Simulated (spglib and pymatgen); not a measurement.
The cell below is in an arbitrary setting: basis, origin, orientation and order of atoms are not standard.

```
CELL_PARAMETERS angstrom
      5.59016     0.00000     0.00000
     -5.59016     5.82285     0.00000
     -5.57697     0.00000     7.97054
ATOMIC_POSITIONS crystal
  Ir 0.10157 0.01121 0.30174
  Ir 0.60157 0.51121 0.80174
  La 0.39512 0.57073 0.05072
  La 0.80802 0.45169 0.55276
  La 0.42706 0.07073 0.05276
  La 0.77608 0.95169 0.55072
  O  0.28035 0.03928 0.54826
  O  0.13472 0.80230 0.85362
  O  0.72421 0.48314 0.04826
  O  0.47893 0.53928 0.55522
  O  0.06842 0.22012 0.74986
  O  0.05254 0.72012 0.35362
  O  0.92279 0.98314 0.05522
  O  0.64659 0.20903 0.35194
  O  0.15060 0.30230 0.24986
  O  0.75095 0.31339 0.85194
  O  0.45219 0.70903 0.75154
  O  0.55655 0.81339 0.25154
  Zn 0.60157 0.01121 0.80174
  Zn 0.10157 0.51121 0.30174
```

**Question.** Determine the space group and list the independent atoms.

**Answer.** Monoclinic, point group 2/m, Pearson symbol mP20; the primitive cell holds 20 atoms. Sites, in one of the equivalent choices of origin:

Space group P2₁/c (No. 14); a = 5.5902 Å, b = 5.8229 Å, c = 9.7279 Å, α = γ = 90.00°, β = 124.98°

| atom | site | symmetry | x | y | z |
|---|---|---|---|---|---|
| La | 4e | 1 | 0.2660 | 0.0595 | 0.2510 |
| Zn | 2b | -1 | 0.5000 | 0.5000 | 0.5000 |
| Ir | 2c | -1 | 0.0000 | 0.0000 | 0.5000 |
| O | 4e | 1 | 0.1507 | 0.4719 | 0.2465 |
| O | 4e | 1 | 0.3472 | 0.3022 | 0.0502 |
| O | 4e | 1 | 0.2421 | 0.7911 | 0.0519 |

Coordinates from mp-6152 of the Materials Project (computed, not measured). By spglib and pymatgen, symprec 0.01 Å.
